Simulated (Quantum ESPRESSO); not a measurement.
# Habitual settings against a tight run: KV₂S₄ (P1, 7 atoms in the cell)

Self-consistent single point.

```
CELL_PARAMETERS angstrom
      5.86759     0.00000     0.00000
      0.00000     3.41783     0.00000
     -1.66725     0.00000     7.77089
ATOMIC_POSITIONS crystal
  K  0.65433 0.49985 0.50573
  V  0.04106 0.00410 0.99901
  V  0.48518 0.50080 0.00589
  S  0.40980 0.98127 0.19580
  S  0.88816 0.49890 0.16159
  S  0.60245 0.01664 0.82678
  S  0.08902 0.49844 0.81520
```
Moments meant for the start (each program seeds them in its own way; μB, in the order of the atoms K V V S S S S): 0.0 2.0 2.0 0.0 0.0 0.0 0.0.

Level of theory: PBEsol, SSSP 1.1.2 efficiency (PBE) pseudopotentials (plane waves; Quantum ESPRESSO 7.5).

Base settings: ecutwfc = 50 Ry; ecutrho = 400 Ry; occupations = smearing; smearing = cold; degauss = 0.0147 Ry; nspin = 2; input_dft = pbesol; potentials = {K: K.pbe-spn-kjpaw_psl.1.0.0.UPF, V: v_pbe_v1.4.uspp.F.UPF, S: s_pbe_v1.4.uspp.F.UPF}; K_POINTS = automatic 3 5 2 0 0 0; conv_thr = 1e-09 Ry; mixing_beta = 0.4.

Tight run (finer mesh or higher cutoff; not a proven limit): ecutwfc: 50 Ry → 70 Ry; ecutrho: 400 Ry → 560 Ry; conv_thr: 1e-09 Ry → 7.3e-11 Ry; K_POINTS: automatic 3 5 2 0 0 0 → automatic 5 7 3 0 0 0. It gave Fermi level (on the code's own zero) 6.79 eV; pressure -2.99 GPa; largest force (vector length) 1.020 eV/Å; size of the cell's spin moment 2.88 μB; site moments (μB, in the program's spheres or projections) K 0.01, V 1.16, V 1.26, S -0.03, S -0.04, S -0.04, S -0.04.

Quick runs, as changes from the base:
- A: the base itself
- B: ecutwfc: 50 Ry → 40 Ry; ecutrho: 400 Ry → 320 Ry; K_POINTS: automatic 3 5 2 0 0 0 → automatic 2 2 2 0 0 0
- C: ecutwfc: 50 Ry → 30 Ry; ecutrho: 400 Ry → 240 Ry; K_POINTS: automatic 3 5 2 0 0 0 → automatic 3 3 3 0 0 0

Energies are extrapolated to zero smearing width, which holds to low order in the width alone (under cold and Methfessel-Paxton smearing the free energy itself is taken).

The count of work is k-points × plane waves × bands × iterations; it is no time. Core times come from one kind of shared machine and are given to one figure; runs under 30 s give none.

The starting cell comes from a database of computed structures (which also holds hypothetical and non-ambient phases and stackings), without a prior relaxation at this level. Its atoms were displaced at random from the sites of space group no. 6. The magnetic order is the one reached from the typed start; others were not searched systematically. In the base run, forces exceed 1 eV/Å. Without a gap this mesh is coarse (it stands for a supercell whose shortest vector is 16 Å).

```csv
run,energy less tight (meV/atom),pressure less tight (GPa),largest miss in a force vector (eV/Å),size of the net moment less tight (μB/atom),count of work / tight,core time / tight (rough)
A,3.4,0.02,0.025,0.00,0.16,0.2
B,76.9,0.18,0.555,-0.04,0.072,0.1
C,45.5,-2.56,0.128,-0.01,0.078,0.1
```

Among the runs at the tight run's level, the energy misses run from 3.4 to 76.9 meV/atom.

Left out of this page: 3 runs of the series outside the window shown, repeating another row's setting, or not comparable.
